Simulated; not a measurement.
# Se on Cu(111): change of the work function

Aim: the work function of Cu(111) at several coverages of Se (fcc site), and the dipole that each adsorbate carries.

Method: plane-wave DFT, PBE, built-in PAW.

### Step 1. Set-up

The cell holds 4 atoms: 4 Cu. Cell: a = 2.553 Å, b = 2.553 Å, c = 24.253 Å, α = 90.0°, β = 90.0°, γ = 60.0°. Vacuum lies along c.

### Step 2. The clean slab

The bare slab comes first, as the zero from which every change is counted. The two lowest layers are held at bulk places and the upper ones relax. The dipole correction removes the false field that a one-sided slab makes across the periodic vacuum, so each face gets a flat vacuum level of its own.

The input, input.yaml:

```yaml
crystal:
  lattice:
    - [2.5526554801, 0.0, 0.0]
    - [1.27632774, 2.2106644929, 0.0]
    - [0.0, 0.0, 24.2527034153]
  atoms:
    - { symbol: Cu, position: [0.0, 0.0, 0.3710926508] }
    - { symbol: Cu, position: [0.3333333333, 0.3333333333, 0.4570308836] }
    - { symbol: Cu, position: [0.6666666667, 0.6666666667, 0.5429691164] }
    - { symbol: Cu, position: [0.0, 0.0, 0.6289073492] }
kpoints:
  mp_grid: { grid: [12, 12, 1] }
hamiltonian:
  xc: pbe
scf:
  occupations: { method: fermi_dirac, width: 0.1 }
  convergence: { dr2_threshold: 1.0e-08 }
efield:
  axis: 3
  dipole_correction: true
  ramp_position: 0.97
  ramp_width: 0.06
relax:
  f_tol: 0.02
  max_steps: 60
  constraints: [{ sites: [0, 1] }]
output:
  write_potential: true
  write_density: true
  volumetric_format: npy
```

Started as:

```sh
> dft run input.yaml --threads 4 --pin off --max-ram 6144MiB --backend cpu --events-out ev --progress --plain --runs-dir out
```

Numbers of over 12 decimals in the logs are rounded to 6 here.

The program printed:

```text
Engine: dft, x86_64-unknown-linux-gnu
Pseudopotentials: kind: paw
Pseudopotential: Cu, paw, valence charge 19, recommended cutoff 420 eV (normal), Cu.paw
Functional definition: PBE
  parameter kappa = 0.804
  parameter beta = 0.066725
  exchange = pbe_x(kappa = kappa, mu = beta*pi^2/3)
  correlation = pbe_c(beta = beta)
Crystal: 4 atoms, lattice volume = 136.860 Å³
Basis set: ecut = 420 eV, 2739 PW (Γ), exchange–correlation on 36×36×360 points (8 copies of the dense FFT grid, shifted against one another)
Bands: 46, of which v1, the nominal top of the filled ones, is band 38 counted from 1 (37 counted from 0)
Symmetry: 6 space group operations
k-points: 19 of 144 (time reversal used)
Non-local potential: Cu, projectors of the file, l = 0: 3, l = 1: 2, l = 2: 3, l = 3: 1
PAW form: soft (Blöchl's): semilocal exchange-correlation on the pseudo side does not see the compensation charge
PAW one-centre angular grid: Cu, 590 points (default); XC on 64 Gauss nodes
Initial density: superposition of atomic densities (neutral atoms: chi_scale 0, normalization atom), corrected by the library's trained network
Initial wavefunctions: pseudopotential atomic-orbital guess
Functional: x = pbe(κ = 0.804, μ = 0.219515), c = pbe(β = 0.066725)
SCF iter   1: F=—  HF=-26499.782585 eV  |F-HF|=—  |Δ(HF+E_count)|=         —  Δρ=1.47e-3  dr2=6.66e-3  ethr=1.77e-3  p=0.000 e·Å  D=4.81e-13 V/Å  ΔV_dip=-0.00 eV  dr2_dipole=2.85e-8  V_vac-E_F(+/−)=4.73/4.73 eV  ⟨swp⟩=8.5  Hψ=3842  notcnv=0  defer=14
efield: sawtooth ramp at fractional position 0.9700 (set: `efield.ramp_position`, or a place that a band, a saddle search or an elastic batch's reference lends), width 0.0600; the density the first Hamiltonian is built on has a dipole p = 0.000 e·Å; the dipole correction subtracts the counter field D = 4.81e-13 V/Å, which shifts the + side's vacuum level by -0.00 eV against the − side's; the planar-averaged density in the ramp window peaks in size at 4.1e-5 e/Å³
preconditioner: auto → LDOS  [insulator: Δε(μ)=0.354 eV  Ē_g=8.430 eV  σ=0.100 eV  W_gap=0.62  n_scr=18 (ndim 8)  ℏωp=21.1 eV  f_vac=0.614  D(μ)=1.13/eV (n_scr^D=8)  ε∞_Penn≈7.2  β→1.0]
SCF iter   2: F=—  HF=-26499.789740 eV  |F-HF|=—  |Δ(HF+E_count)|=   7.16e-3  Δρ=2.64e-3  dr2=1.12e-2  ethr=8.77e-6  p=0.000 e·Å  D=7.48e-6 V/Å  ΔV_dip=-0.00 eV  dr2_dipole=6.74e-8  V_vac-E_F(+/−)=4.82/4.82 eV  ⟨swp⟩=2.9  Hψ=2151  notcnv=0  defer=27
SCF iter   3: F=—  HF=-26499.788177 eV  |F-HF|=—  |Δ(HF+E_count)|=   1.56e-3  Δρ=2.15e-3  dr2=3.58e-3  ethr=8.77e-6  p=-0.000 e·Å  D=-6.61e-6 V/Å  ΔV_dip=0.00 eV  dr2_dipole=3.90e-9  V_vac-E_F(+/−)=4.78/4.78 eV  ⟨swp⟩=2.0  Hψ=1532  notcnv=0  defer=27
SCF iter   4: F=—  HF=-26499.787359 eV  |F-HF|=—  |Δ(HF+E_count)|=   8.18e-4  Δρ=2.43e-4  dr2=1.31e-4  ethr=4.72e-6  p=-0.000 e·Å  D=-1.37e-6 V/Å  ΔV_dip=0.00 eV  dr2_dipole=1.43e-9  V_vac-E_F(+/−)=4.77/4.77 eV  ⟨swp⟩=2.0  Hψ=1282  notcnv=0  defer=27
SCF iter   5: F=—  HF=-26499.787342 eV  |F-HF|=—  |Δ(HF+E_count)|=   1.72e-5  Δρ=1.75e-4  dr2=3.18e-5  ethr=1.73e-7  p=-0.000 e·Å  D=-8.26e-8 V/Å  ΔV_dip=0.00 eV  dr2_dipole=1.56e-13  V_vac-E_F(+/−)=4.78/4.78 eV  ⟨swp⟩=2.1  Hψ=1339  notcnv=0  defer=27
SCF iter   6: F=—  HF=-26499.787340 eV  |F-HF|=—  |Δ(HF+E_count)|=   2.27e-6  Δρ=1.60e-4  dr2=2.49e-5  ethr=4.18e-8  p=0.000 e·Å  D=1.11e-7 V/Å  ΔV_dip=-0.00 eV  dr2_dipole=1.48e-12  V_vac-E_F(+/−)=4.78/4.78 eV  ⟨swp⟩=2.3  Hψ=1425  notcnv=0  defer=27
SCF iter   7: F=—  HF=-26499.787337 eV  |F-HF|=—  |Δ(HF+E_count)|=   2.18e-6  Δρ=5.82e-5  dr2=3.29e-6  ethr=3.27e-8  p=0.000 e·Å  D=5.48e-8 V/Å  ΔV_dip=-0.00 eV  dr2_dipole=4.23e-12  V_vac-E_F(+/−)=4.78/4.78 eV  ⟨swp⟩=2.3  Hψ=1116  notcnv=0  defer=27
SCF iter   8: F=—  HF=-26499.787328 eV  |F-HF|=—  |Δ(HF+E_count)|=   9.08e-6  Δρ=1.25e-5  dr2=1.96e-7  ethr=4.33e-9  p=-0.000 e·Å  D=-6.00e-9 V/Å  ΔV_dip=0.00 eV  dr2_dipole=1.63e-13  V_vac-E_F(+/−)=4.78/4.78 eV  ⟨swp⟩=2.1  Hψ=1233  notcnv=0  defer=27
SCF iter   9: F=-26499.787329 eV  HF=-26499.787329 eV  |F-HF|=4.49e-9  |Δ(HF+E_count)|=   1.91e-7  Δρ=2.15e-6  dr2=4.95e-9  ethr=1.32e-11  p=0.000 e·Å  D=1.07e-7 V/Å  ΔV_dip=-0.00 eV  dr2_dipole=1.44e-12  V_vac-E_F(+/−)=4.79/4.79 eV  ⟨swp⟩=8.4  Hψ=6821  notcnv=0
SCF 1 converged in 9 iterations: F = -26499.787329 eV  dr2 = 4.95e-9
  greatest PAW one-centre occupation: 1.000 electrons in one spin orbital (limit 2), on the Cu atom at site 3 (counted from 0), in its partial waves of l = 0
relax step   1: F+E_penalty+E_count = -26499.78732861 eV  Δ(F+E_penalty+E_count) = +0.000e0 eV  max|allowed force component| = 1.263e-2 eV/Å  Δτ_max = 0.0000 Å  (9 SCF iters, accepted)
NSCF: frozen V_eff on 19 k-points
the band table was solved once a step of the walk had ended and its energy, with any forces and stress, was formed, with the checks that follow a solve (4566 applications of the Hamiltonian). They found nothing against the state; the energy, forces and stress were not computed again (output.eigenvalues in the input reference)
WARN: The input density's exchange-correlation potential varies sharply where the density is thin. Do not read a vacuum level from v_tot or v_xc, or from such a field of the output density. On a cell that repeats whose density bears no net charge and no dipole along the vacuum's axis use v_es (v_loc + v_h of the components); under efield.dipole_correction with no amplitude use v_es + v_field, which holds any external [...]
SCF converged after 9 iterations
Free energy (F): -26499.787329 eV
Harris-Foulkes:  -26499.787329 eV  (|F-HF|=4.49e-9)
Internal energy: -26499.748950 eV  (E = F + TS)
E sigma→0 (E₀):  -26499.768139 eV
Entropy (-TS):   -0.038378 eV (-9.595 meV/atom)
Fermi energy:    2.702448 eV
Dipole field:    D = -0.000002 V/Å  (p = -0.000001 e·Å, saw-weighted, corrected)
Work function:   Φ+ = 4.7859 eV   Φ− = 4.7858 eV
Levels:          The Fermi level and band energies are counted from a zero that moves with the ramp; work functions are not
--- Per-component energies (eV) ---
  E_band       = -2495.104464
  E_kinetic    = 1198.592199
  E_local      = -181627.940410  (includes V_loc(G=0)·N_el)
  E_nonlocal   = 1563.718168
  E_hartree    = 89322.477322
  E_xc         = -355.976177
  E_vxc        = -459.154353  (∫ρ·V_xc dr)
  E_paw        = -6655.772122  (= ΣΔE_a)
  E_vpaw       = -1815.295397  (= ΣTr[D̂ρ^β])
  E_aug_tail   = 0.001085  (compensation charges beyond the density's cutoff)
  E_efield     = 0.000000  (sawtooth field / dipole correction)
  E_vefield    = 0.000000  (∫n·V_field dr)
  E_ewald      = 70055.150985
  E_smearing   = -0.038378  (= −TS)
  E_closure    = -0.000000  (closes the sum)
  Σ components = -26499.787329   (vs F -26499.787329, Δ=0.00e0)
--- Forces (eV/Å), atoms counted from 1 ---
  atom   1  Cu     0.00000000     0.00000000     0.01262897
  atom   2  Cu     0.00000000     0.00000000     0.00864294
  atom   3  Cu    -0.00000000     0.00000000    -0.00864301
  atom   4  Cu    -0.00000000    -0.00000000    -0.01263046
  max |Σ_I F_I| component: 1.56e-6 eV/Å
--- Band table (eV; the first three rows and the last of 19) ---
  k-point 0: bands = [... 34 lower, 0.7015, 0.9883, 0.9883, 1.1278, 1.1278, 1.4792, 2.4508, 6.9317, ... 4 higher]
  k-point 1: bands = [... 34 lower, 0.7069, 0.7722, 0.9591, 0.9858, 1.1309, 1.9111, 3.0010, 7.1104, ... 4 higher]
  k-point 2: bands = [... 34 lower, 0.6428, 0.7099, 0.9780, 1.1384, 1.2113, 2.6414, 4.1277, 7.6456, ... 4 higher]
  k-point 18: bands = [... 34 lower, 1.0442, 1.0505, 6.1270, 6.3749, 6.3749, 7.1516, 7.1516, 7.9011, ... 4 higher]
--- Relaxed structure (1 steps of the walk, 1 accepted, 0 SCFs on fresh bases) ---
  F+E_penalty+E_count = -26499.78732861 eV   max|allowed force component| = 1.263e-2 eV/Å
  atoms:
    - { symbol: Cu, position: [0.0, 0.0, 0.3710926508] }
    - { symbol: Cu, position: [0.333333, 0.333333, 0.4570308836] }
    - { symbol: Cu, position: [0.666667, 0.666667, 0.5429691164] }
    - { symbol: Cu, position: [0.0, 0.0, 0.6289073492] }
```

Run time: 2.5 s. Hardware: 4 threads of INTEL XEON PLATINUM 8581C at 2.10GHz (Emerald Rapids), shared host; peak memory 0.53 GiB.

Hardly anything moved in the relaxation; the energy changed by under 0.2 meV an atom.

Numbers from this step:

```
energy at zero smearing   : -26499.7681 eV
work function, upper face : 4.786 eV
dipole along the normal   : -1.40e-6 e·Å
```

Running mean over 2.084 Å of the planar mean; the ramp of the sawtooth is left out. Electron's electrostatic potential energy less the Fermi level against z:

```
z (Å)  electron's electrostatic potential energy less the Fermi level (eV)
    3                                                                 4.79
    4                                                                 4.79
    5                                                                 4.78
    6                                                                 4.73
    7                                                                 4.11
    8                                                                -2.75
    9                                                                -8.54
   10                                                                -8.78
   11                                                                -8.83
   12                                                                -8.81
   13                                                                -8.82
   14                                                                -8.79
   15                                                                -8.69
   16                                                                -5.25
   17                                                                 3.41
   18                                                                 4.68
   19                                                                 4.78
   20                                                                 4.79
   21                                                                 4.79
```

The work function of the upper face is 4.79 eV.

(Part 1 of 3 ends here.)

[Logs are printed without paths, hosts, clocks, repeated set-up lines and the standing remarks that a program may print on its own settings, such as how far it seeks lower states.]

[Hosts, paths, dates, database ids (printed as entryN), source tags and the programs' standing remarks are cut or masked in the printed files.]

[Maps of the electrostatic potential energy from the program leave out the sawtooth potential of an applied field or a dipole correction, so their vacuum need not be flat; planar profiles and work functions include it.]
